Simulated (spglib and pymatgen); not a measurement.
Space group Pmn2₁ (No. 31); a = 4.3761 Å, b = 10.0276 Å, c = 4.3628 Å, α = β = γ = 90.00°

```json
[
 {"atom": "Sm", "site": "2a", "symmetry": "m..", "x": "0.0000", "y": "0.7470", "z": "0.2499"},
 {"atom": "Ge", "site": "2a", "symmetry": "m..", "x": "0.0000", "y": "0.1320", "z": "0.2237"},
 {"atom": "Ge", "site": "2a", "symmetry": "m..", "x": "0.5000", "y": "0.4982", "z": "0.2693"},
 {"atom": "Pt", "site": "2a", "symmetry": "m..", "x": "0.0000", "y": "0.3760", "z": "0.2697"},
 {"atom": "Pt", "site": "2a", "symmetry": "m..", "x": "0.0000", "y": "0.0022", "z": "0.7215"}
]
```

In the conventional cell, repeated periodically, the Pt atom at (0.0000, 0.3760, 0.2697) of the first cell is replaced by Sc; no atom relaxes.

### Question
Which space group has the crystal after this change?

### Answer
Monoclinic, point group m (order 2, from 4), Pearson symbol mP10. Sites in one of the equivalent settings:

Space group Pm (No. 6); a = 4.363 Å, b = 4.376 Å, c = 10.028 Å, α = β = γ = 90.00°

```tsv
atom	site	symmetry	x	y	z
Sm	1a	m	0.2499	0.0000	0.7470
Sm	1b	m	0.7499	0.5000	0.2530
Ge	1a	m	0.2237	0.0000	0.1320
Ge	1b	m	0.7237	0.5000	0.8680
Ge	1b	m	0.2693	0.5000	0.4982
Ge	1a	m	0.7693	0.0000	0.5018
Sc	1a	m	0.2697	0.0000	0.3760
Pt	1b	m	0.7697	0.5000	0.6240
Pt	1b	m	0.2215	0.5000	0.9978
Pt	1a	m	0.7215	0.0000	0.0022
```

The structure is the DFT-relaxed one (GGA, GGA+U or r2SCAN) of Materials Project entry mp-1079462. By spglib and pymatgen, symprec 0.01 Å.
